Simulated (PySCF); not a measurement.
Gas-phase reaction: 3 HF + C3H4 (propyne) → CHF + 2 CH3F

Energies from PySCF, thermal terms from the rigid-rotor harmonic-oscillator model, ideal gas at 1 bar. † marks an energy on the PBE0/def2-TZVP geometry and frequencies; other levels use their own. MP2 freezes the core. 6-31G* has spherical d functions here. All species are closed-shell singlets. CHF: computed as isolated molecules; such fragments, hydroxides, amides, oligomers or adducts are transient or little studied in the gas. MP2 isn't extrapolated to the basis-set limit; its ΔH°(298 K) is 300.7 kJ in def2-SVP and 344.6 kJ in def2-TZVPP. The harmonic model lacks anharmonicity and excited electronic states, which grow with temperature; levels with a mode under 35 cm⁻¹ are left out.

```
level            ΔE electronic, kJ  ΔH°(298 K), kJ  ΔS°(298 K), J/K  ΔG°(2500 K), kJ
---------------  -----------------  --------------  ---------------  ---------------
BLYP/def2-TZVP†                246             255              -99              560
HF/6-31G*                      124             139              -97              445
MP2/def2-SVP†                  291             301              -99              605
PBE0/def2-QZVP†                274             284              -99              589
PBE0/def2-SVP†                 209             219              -99              523
```
ΔH° is lowest at HF/6-31G* and highest at MP2/def2-SVP†. No reference value is set beside these.
